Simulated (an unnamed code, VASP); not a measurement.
**Cross-check of InGaSbP between VASP and the unnamed code**

One calculation is typed for both programs; each brings its own data sets. How far apart do they land? Of the first pair: The structure shown is the start of the unnamed-code relaxation below; VASP solves that cell, so the two are compared at the walk's first step.

Main program and level: unnamed code; plane waves, with VASP 6.6.1 beside it; PBE.

## 1. Starting point

The cell holds 16 atoms: 4 In, 4 P, 4 Ga and 4 Sb. Cell: a = 4.326 Å, b = 4.326 Å, c = 23.393 Å, α = 90.0°, β = 90.0°, γ = 90.0°. It derives from InP and GaSb. As first built, before any earlier steps moved the atoms or strained the cell (in the runner's words): kind superlattice; a InP; b GaSb; planes_each 8; in_plane_lattice_ang 6.118. The structure's axis is c.

## 2. The unnamed code: relaxation, PBE

The unnamed code runs on its default PAW (the set named soft_2) files.

The two programs are compared at the cell with which this relaxation starts, whose forces are those of its first step.

File input.yaml:

```yaml
crystal:
  lattice:
    - [4.3260792873, 0.0, 0.0]
    - [0.0, 4.3260792873, 0.0]
    - [0.0, 0.0, 23.3926]
  atoms:
    - { symbol: In, position: [0.0, 0.0, 0.0] }
    - { symbol: P, position: [0.5, 0.0, 0.0596160752] }
    - { symbol: In, position: [0.5, 0.5, 0.1192321503] }
    - { symbol: P, position: [0.0, 0.5, 0.1788482255] }
    - { symbol: In, position: [0.0, 0.0, 0.2384643007] }
    - { symbol: P, position: [0.5, 0.0, 0.2980803758] }
    - { symbol: In, position: [0.5, 0.5, 0.357696451] }
    - { symbol: P, position: [0.0, 0.5, 0.4173125262] }
    - { symbol: Ga, position: [0.0, 0.0, 0.4769286014] }
    - { symbol: Sb, position: [0.5, 0.0, 0.5423125262] }
    - { symbol: Ga, position: [0.5, 0.5, 0.607696451] }
    - { symbol: Sb, position: [0.0, 0.5, 0.6730803758] }
    - { symbol: Ga, position: [0.0, 0.0, 0.7384643007] }
    - { symbol: Sb, position: [0.5, 0.0, 0.8038482255] }
    - { symbol: Ga, position: [0.5, 0.5, 0.8692321503] }
    - { symbol: Sb, position: [0.0, 0.5, 0.9346160752] }
kpoints:
  mp_grid: { grid: [6, 6, 1] }
scf:
  occupations: { method: fermi_dirac, width: 0.02 }
  n_extra_bands: 16
hamiltonian:
  xc: pbe
  pseudopotentials: { kind: paw }
output:
  forces: true
relax:
  f_tol: 0.03
  max_steps: 40
  cell: { fix: [a, b, angles] }
```

Run with:

```
$ dft run input.yaml --threads 8 --pin off --max-ram 12288MiB --backend cpu --events-out ev --progress --plain --runs-dir out
```

Numbers of over 12 decimals in the logs are rounded to 6 here.

Output:

```text
scf.n_extra_bands = 16 over 92 filled bands (N_el = 184.0): the run solves 108 bands
Engine: dft, aarch64-unknown-linux-gnu
Pseudopotentials: kind: paw
Pseudopotential: In, paw, valence charge 13, recommended cutoff 420 eV (normal), In.paw
Pseudopotential: P, paw, valence charge 5, recommended cutoff 420 eV (normal), P.paw
Pseudopotential: Ga, paw, valence charge 13, recommended cutoff 420 eV (normal), Ga.paw
Pseudopotential: Sb, paw, valence charge 15, recommended cutoff 420 eV (normal), Sb.paw
Functional definition: PBE
  parameter kappa = 0.804
  parameter beta = 0.066725
  exchange = pbe_x(kappa = kappa, mu = beta*pi^2/3)
  correlation = pbe_c(beta = beta)
Crystal: 16 atoms, lattice volume = 437.792 Å³
Basis set: ecut = 420 eV, 8567 PW (Γ), exchange–correlation on 60×60×320 points (8 copies of the dense FFT grid, shifted against one another)
Bands: 108, of which v1, the nominal top of the filled ones, is band 92 counted from 1 (91 counted from 0)
Symmetry: 4 space group operations
Space group: Pmm2 (ITA 25), of the structure as read, at distance tolerance 7.6e-5 Å
k-points: 16 of 36
Non-local potential: In, projectors of the file, l = 0: 2, l = 1: 2, l = 2: 2, l = 3: 2
Non-local potential: P, projectors of the file, l = 0: 2, l = 1: 2, l = 2: 2
Non-local potential: Ga, projectors of the file, l = 0: 2, l = 1: 2, l = 2: 3, l = 3: 1
Non-local potential: Sb, projectors of the file, l = 0: 2, l = 1: 2, l = 2: 2, l = 3: 2
PAW form: soft (Blöchl's): semilocal exchange-correlation on the pseudo side does not see the compensation charge
PAW one-centre angular grid: In, 590 points (default); XC on 64 Gauss nodes
PAW one-centre angular grid: P, 110 points (default); XC on 64 Gauss nodes
PAW one-centre angular grid: Ga, 590 points (default); XC on 64 Gauss nodes
PAW one-centre angular grid: Sb, 590 points (default); XC on 64 Gauss nodes
Initial density: superposition of atomic densities (neutral atoms: chi_scale 0, normalization atom), corrected by the library's trained network
Initial wavefunctions: pseudopotential atomic-orbital guess
Functional: x = pbe(κ = 0.804, μ = 0.219515), c = pbe(β = 0.066725)
SCF iter   1: F=—  HF=-66486.739464 eV  |F-HF|=—  |Δ(HF+E_count)|=         —  Δρ=1.53e-3  dr2=4.13e-2  ethr=1.77e-3  ⟨swp⟩=7.6  Hψ=7282  notcnv=0  defer=10
preconditioner: auto → LDOS  [insulator: Δε(μ)=0.096 eV  Ē_g=13.132 eV  σ=0.020 eV  W_gap=0.83  n_scr=104 (ndim 8)  ℏωp=21.3 eV  f_vac=0.055  D(μ)=0.45/eV (n_scr^D=2)  ε∞_Penn≈3.6  β→1.0]
SCF iter   2: F=—  HF=-66486.734620 eV  |F-HF|=—  |Δ(HF+E_count)|=   4.84e-3  Δρ=1.58e-3  dr2=6.67e-2  ethr=2.24e-5  ⟨swp⟩=3.2  Hψ=3635  notcnv=0  defer=142
SCF iter   3: F=—  HF=-66486.725196 eV  |F-HF|=—  |Δ(HF+E_count)|=   9.42e-3  Δρ=3.87e-4  dr2=4.86e-3  ethr=2.24e-5  ⟨swp⟩=2.8  Hψ=2897  notcnv=0  defer=142
SCF iter   4: F=—  HF=-66486.724485 eV  |F-HF|=—  |Δ(HF+E_count)|=   7.11e-4  Δρ=1.66e-4  dr2=9.86e-4  ethr=2.64e-6  ⟨swp⟩=2.2  Hψ=2934  notcnv=0  defer=142
SCF iter   5: F=—  HF=-66486.724339 eV  |F-HF|=—  |Δ(HF+E_count)|=   1.45e-4  Δρ=5.93e-5  dr2=1.99e-5  ethr=5.36e-7  ⟨swp⟩=2.3  Hψ=1901  notcnv=0  defer=142
SCF iter   6: F=—  HF=-66486.724198 eV  |F-HF|=—  |Δ(HF+E_count)|=   1.41e-4  Δρ=1.54e-5  dr2=4.03e-6  ethr=1.08e-8  ⟨swp⟩=3.0  Hψ=3204  notcnv=0  defer=142
SCF iter   7: F=—  HF=-66486.724198 eV  |F-HF|=—  |Δ(HF+E_count)|=   3.84e-7  Δρ=5.27e-6  dr2=3.06e-7  ethr=2.19e-9  ⟨swp⟩=2.4  Hψ=2574  notcnv=0  defer=142
SCF iter   8: F=-66486.724198 eV  HF=-66486.724198 eV  |F-HF|=1.05e-8  |Δ(HF+E_count)|=   3.88e-8  Δρ=1.95e-6  dr2=3.72e-8  ethr=5.43e-11  ⟨swp⟩=5.1  Hψ=6164  notcnv=0
SCF 1 converged in 8 iterations: F = -66486.724198 eV  dr2 = 3.72e-8
  greatest PAW one-centre occupation: 0.995 electrons in one spin orbital (limit 2), on the Sb atom at site 15 (counted from 0), in its partial waves of l = 2
relax step   1: F+E_penalty+E_count = -66486.72419784 eV  Δ(F+E_penalty+E_count) = +0.000e0 eV  max|allowed force component| = 1.393e0 eV/Å  Δτ_max = 0.0000 Å  P = +1.775 GPa  Ω = 437.792 Å³  fix = [a, b, alpha, beta, gamma]  reactions: a +1.036, b +1.588 GPa  (8 SCF iters, dr2 threshold 1.00e-7 eV, accepted)
[...]
relax step   3: F+E_penalty+E_count = -66487.08287664 eV  Δ(F+E_penalty+E_count) = -9.696e-2 eV  max|allowed force component| = 8.528e-2 eV/Å  Δτ_max = 0.1116 Å  P = -0.245 GPa  Ω = 453.020 Å³  energy of the carried Pulay correction = -3.317e-3 eV  fix = [a, b, alpha, beta, gamma]  reactions: a -0.107, b -0.591 GPa  (8 SCF iters, dr2 threshold 1.60e-6 eV, accepted)
[...]
relax step   4: F+E_penalty+E_count = -66487.08600476 eV  Δ(F+E_penalty+E_count) = -3.128e-3 eV  max|allowed force component| = 1.115e-2 eV/Å  Δτ_max = 0.0241 Å  P = -0.216 GPa  Ω = 452.762 Å³  energy of the carried Pulay correction = -3.261e-3 eV  fix = [a, b, alpha, beta, gamma]  reactions: a -0.141, b -0.517 GPa  (7 SCF iters, dr2 threshold 4.55e-7 eV, accepted)
[...]
relax step   5: F+E_penalty+E_count = -66487.08917534 eV  Δ(F+E_penalty+E_count) = -3.171e-3 eV  max|allowed force component| = 1.117e-2 eV/Å  Δτ_max = 0.0000 Å  P = -0.218 GPa  Ω = 452.762 Å³  fix = [a, b, alpha, beta, gamma]  reactions: a -0.143, b -0.519 GPa  stress off target by 8.94e-3 GPa on what of the cell is left free  SCF on the basis re-selected at this cell (its energy is not comparable with the rows above)  (9 SCF iters)
basis re-selected at this cell: Δ(F+E_penalty+E_count) = -3.171e-3 eV, ΔP = -0.001 GPa vs the last step (what re-selecting the basis moved, of the pressure what is left beyond the Pulay correction that the steps carried, after the strain that the cell walked since its last selection, with what the two solves' SCF thresholds leave and, on support functions, any second-order correction that the steps lacked; it is no measure of the basis error at this ecutwfc). The dense FFT grid was sized anew with the basis: this SCF ran on 30×30×162 points, the steps before it on 30×30×160, so part of this shift can come from that change (see relax.cell in the input reference). [rest of the remark cut]
SCF converged after 9 iterations
Free energy (F): -66487.089175 eV
Harris-Foulkes:  -66487.089175 eV  (|F-HF|=1.46e-11)
Internal energy: -66487.087739 eV  (E = F + TS)
E sigma→0 (E₀):  -66487.088457 eV
Entropy (-TS):   -0.001436 eV (-0.090 meV/atom)
Fermi energy:    7.021808 eV
--- Per-component energies (eV) ---
  E_band       = -1350.156181
  E_kinetic    = 2535.125179
  E_local      = -26882.960015  (includes V_loc(G=0)·N_el)
  E_nonlocal   = 4753.320360
  E_hartree    = 12184.689752
  E_xc         = -1930.785162
  E_vxc        = -1248.682928  (∫ρ·V_xc dr)
  E_paw        = -45159.387829  (= ΣΔE_a)
  E_vpaw       = -4876.337788  (= ΣTr[D̂ρ^β])
  E_aug_tail   = -0.000370  (compensation charges beyond the density's cutoff)
  E_ewald      = -11987.089654
  E_smearing   = -0.001436  (= −TS)
  E_closure    = -0.000000  (closes the sum)
  Σ components = -66487.089175   (vs F -66487.089175, Δ=0.00e0)
--- Forces (eV/Å), atoms counted from 1 ---
  atom   1  In    -0.00000000     0.00000000    -0.01117479
  atom   2  P      0.00000000     0.00000000     0.00810496
  atom   3  In    -0.00000000     0.00000000    -0.00182629
  atom   4  P      0.00000000     0.00000000     0.00131330
  atom   5  In    -0.00000000     0.00000000    -0.00504318
  atom   6  P      0.00000000     0.00000000     0.00139251
  atom   7  In    -0.00000000     0.00000000    -0.00668639
  atom   8  P      0.00000000     0.00000000     0.00420090
  atom   9  Ga    -0.00000000     0.00000000    -0.00276958
  atom  10  Sb     0.00000000     0.00000000     0.00248963
  atom  11  Ga    -0.00000000     0.00000000    -0.00165341
  atom  12  Sb     0.00000000     0.00000000     0.00427354
  atom  13  Ga     0.00000000     0.00000000     0.00246049
  atom  14  Sb    -0.00000000     0.00000000    -0.00158593
  atom  15  Ga     0.00000000     0.00000000     0.00338356
  atom  16  Sb     0.00000000     0.00000000     0.00312080
  max |Σ_I F_I| component: 1.09e-7 eV/Å
--- Stress (GPa, compression-positive) ---
       -0.143287       0.000000      -0.000000
        0.000000      -0.519066       0.000000
       -0.000000       0.000000       0.008938
  P = ⅓ Tr σ = -0.2178 GPa (-2.178 kbar)
--- Relaxed structure (4 steps of the walk, 4 accepted, 1 SCFs on fresh bases) ---
  F+E_penalty+E_count = -66487.08917534 eV   max|allowed force component| = 1.117e-2 eV/Å   (the final SCF, on the basis selected at the relaxed cell)
  cell:  # Å, volume = 452.7620 Å³
    - [4.3260792873, 0.0, 0.0]
    - [0.0, 4.3260792873, 0.0]
    - [0.0, 0.0, 24.192516394425]
  atoms:
    - { symbol: In, position: [0.0, 0.0, 0.00312201] }
    - { symbol: P, position: [0.5, 0.0, 0.062883] }
    - { symbol: In, position: [0.5, 0.5, 0.123284] }
    - { symbol: P, position: [0.0, 0.5, 0.182932] }
    - { symbol: In, position: [0.0, 0.0, 0.242986] }
    - { symbol: P, position: [0.5, 0.0, 0.302720] }
    - { symbol: In, position: [0.5, 0.5, 0.362589] }
    - { symbol: P, position: [0.0, 0.5, 0.422950] }
    - { symbol: Ga, position: [0.0, 0.0, 0.474591] }
    - { symbol: Sb, position: [0.5, 0.0, 0.539381] }
    - { symbol: Ga, position: [0.5, 0.5, 0.603973] }
    - { symbol: Sb, position: [0.0, 0.5, 0.668908] }
    - { symbol: Ga, position: [0.0, 0.0, 0.733931] }
    - { symbol: Sb, position: [0.5, 0.0, 0.798803] }
    - { symbol: Ga, position: [0.5, 0.5, 0.864116] }
    - { symbol: Sb, position: [0.0, 0.5, 0.928260] }
```

It took 51 s on 8 threads of Arm Neoverse V2, shared host; peak memory 2.2 GiB.

(Continued in part 2 of 2.)

[Lines on the potential files, build, host, timing and source positions are cut from VASP's logs without a mark.]

[Logs are printed without paths, hosts, clocks, repeated set-up lines and the standing remarks that a program may print on its own settings, such as how far it seeks lower states.]

[Hosts, paths, dates, database ids (printed as entryN), source tags and the programs' standing remarks are cut or masked in the printed files.]

[VASP runs that did not converge can be left out without a line of their own.]
